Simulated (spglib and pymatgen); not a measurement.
Zr$_{2}$Sb$_{3}$Pd: a form to analyse

This cell was written in a non-standard basis with a shifted origin.

```
CELL_PARAMETERS angstrom
      0.00000     3.96126     8.73892
     -3.96126     0.00000     8.73892
      0.00000    -3.96126     0.00000
ATOMIC_POSITIONS crystal
  Pd 0.85141 0.25244 0.57696
  Sb 0.35141 0.75244 0.57696
  Sb 0.23518 0.25244 0.46073
  Sb 0.96764 0.75244 0.69319
  Zr 0.61222 0.75244 0.33777
  Zr 0.59060 0.25244 0.81615
```

Task: Reduce this cell to its standard setting and name the space group.

Result: Tetragonal, point group -42m, Pearson symbol tP6; the primitive cell holds 6 atoms. Sites, in one of the equivalent choices of origin:

Space group P-4m2 (No. 115); a = b = 3.9613 Å, c = 8.7389 Å, α = β = γ = 90.00°

```
atom  site  symmetry       x       y       z
----  ----  --------  ------  ------  ------
Zr      2g      2mm.  0.0000  0.5000  0.2608
Sb      2g      2mm.  0.5000  0.0000  0.3838
Sb      1a      -4m2  0.0000  0.0000  0.0000
Pd      1b      -4m2  0.5000  0.5000  0.0000
```

Structure: Materials Project mp-1071230, relaxed with DFT. By spglib and pymatgen, symprec 0.01 Å.
